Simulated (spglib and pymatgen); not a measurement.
**YSeF: a form to analyse**

Space group P2₁/m (No. 11); a = 9.9804 Å, b = 4.0943 Å, c = 13.0686 Å, α = γ = 90.00°, β = 105.06°

| atom | site | symmetry | x | y | z |
|---|---|---|---|---|---|
| Y | 2e | m | 0.4555 | 0.7500 | 0.1268 |
| Y | 2e | m | 0.0394 | 0.2500 | 0.8792 |
| Y | 2e | m | 0.8817 | 0.2500 | 0.3618 |
| Y | 2e | m | 0.3765 | 0.2500 | 0.3860 |
| Se | 2e | m | 0.2425 | 0.7500 | 0.2346 |
| Se | 2e | m | 0.6715 | 0.7500 | 0.0186 |
| Se | 2e | m | 0.5853 | 0.2500 | 0.2701 |
| Se | 2e | m | 0.1603 | 0.2500 | 0.4878 |
| F | 2e | m | 0.1002 | 0.2500 | 0.7091 |
| F | 2e | m | 0.5518 | 0.2500 | 0.5438 |
| F | 2e | m | 0.9321 | 0.2500 | 0.2033 |
| F | 2e | m | 0.9848 | 0.2500 | 0.0393 |

Question: List the strongest reflections for Mo Kα radiation (λ = 0.71073 Å).

Answer: Simulated powder pattern, Mo Kα, λ = 0.71073 Å (kinematic, ideal powder, no thermal factors, no anomalous dispersion; the 30 strongest lines at most, above 1 %, up to 2θ = 45°):

```tsv
2θ (°)	d (Å)	I/Imax (%)	hkl
9.81	4.156	28	(201)
11.09	3.678	32	(-2 0 3)
11.88	3.435	100	(012)
12.03	3.391	35	(-1 1 2)
13.17	3.100	47	(112)
13.50	3.024	11	(-2 0 4)
13.84	2.950	31	(-3 0 3)
13.90	2.936	34	(301)
17.22	2.374	23	(-4 0 3)
17.23	2.372	11	(204)
17.58	2.326	61	(213)
18.09	2.261	15	(401)
19.06	2.147	71	(-2 1 5)
19.24	2.127	52	(-4 1 1)
19.99	2.047	50	(020)
20.17	2.029	18	(205)
21.58	1.898	15	(-2 1 6)
23.52	1.744	10	(510)+(-3 2 1)
24.40	1.682	13	(-3 2 3)
24.43	1.679	14	(321)
26.04	1.577	15	(008)+(-4 2 2)
26.50	1.550	13	(-4 2 3)
27.89	1.475	12	(-6 0 6)
28.02	1.468	16	(602)
28.55	1.441	13	(225)
33.54	1.232	12	(417)
34.28	1.206	11	(0 1 10)
34.45	1.200	12	(-2 3 5)
34.55	1.197	22	(-6 2 6)+(-4 3 1)
34.66	1.193	28	(622)+(-8 1 3)
```

Coordinates from mp-696195 of the Materials Project (computed, not measured). By spglib and pymatgen, symprec 0.01 Å.
